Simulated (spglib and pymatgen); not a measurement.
Space group P2/m (No. 10); a = 7.563 Å, b = 3.594 Å, c = 8.341 Å, α = 90.00°, β = 109.33°, γ = 90.00°

| atom | site | symmetry | x | y | z |
|---|---|---|---|---|---|
| Dy | 2n | m | 0.0954 | 0.5000 | 0.2234 |
| Dy | 2n | m | 0.6054 | 0.5000 | 0.3221 |
| Mg | 2m | m | 0.7065 | 0.0000 | 0.0006 |
| Mg | 1c | 2/m | 0.0000 | 0.0000 | 0.5000 |
| Co | 2m | m | 0.3525 | 0.0000 | 0.3974 |

### Question
Which reflections appear in the electron diffraction pattern down [110]?

### Answer
one of each Friedel pair, out to 0.64 1/Å (kinematic intensities, thin crystal, no double diffraction; above 0.5 % of the strongest):

```json
[
 {"hkl": "001", "g (1/Å)": "0.127", "d (Å)": "7.871", "I (%)": "31"},
 {"hkl": "002", "g (1/Å)": "0.254", "d (Å)": "3.935", "I (%)": "55"},
 {"hkl": "1 -1 0", "g (1/Å)": "0.312", "d (Å)": "3.210", "I (%)": "4.3"},
 {"hkl": "1 -1 -1", "g (1/Å)": "0.318", "d (Å)": "3.140", "I (%)": "2.4"},
 {"hkl": "1 -1 1", "g (1/Å)": "0.354", "d (Å)": "2.829", "I (%)": "22"},
 {"hkl": "1 -1 -2", "g (1/Å)": "0.372", "d (Å)": "2.692", "I (%)": "27"},
 {"hkl": "003", "g (1/Å)": "0.381", "d (Å)": "2.624", "I (%)": "27"},
 {"hkl": "1 -1 2", "g (1/Å)": "0.430", "d (Å)": "2.324", "I (%)": "59"},
 {"hkl": "1 -1 -3", "g (1/Å)": "0.455", "d (Å)": "2.198", "I (%)": "76"},
 {"hkl": "004", "g (1/Å)": "0.508", "d (Å)": "1.968", "I (%)": "6.3"},
 {"hkl": "1 -1 -4", "g (1/Å)": "0.555", "d (Å)": "1.801", "I (%)": "0.9"},
 {"hkl": "2 -2 -1", "g (1/Å)": "0.617", "d (Å)": "1.621", "I (%)": "26"},
 {"hkl": "2 -2 0", "g (1/Å)": "0.623", "d (Å)": "1.605", "I (%)": "2.4"},
 {"hkl": "1 -1 4", "g (1/Å)": "0.634", "d (Å)": "1.576", "I (%)": "26"},
 {"hkl": "005", "g (1/Å)": "0.635", "d (Å)": "1.574", "I (%)": "6.5"},
 {"hkl": "2 -2 -2", "g (1/Å)": "0.637", "d (Å)": "1.570", "I (%)": "6.1"}
]
```

Coordinates from mp-1205839 of the Materials Project (computed, not measured). By spglib and pymatgen, symprec 0.01 Å.
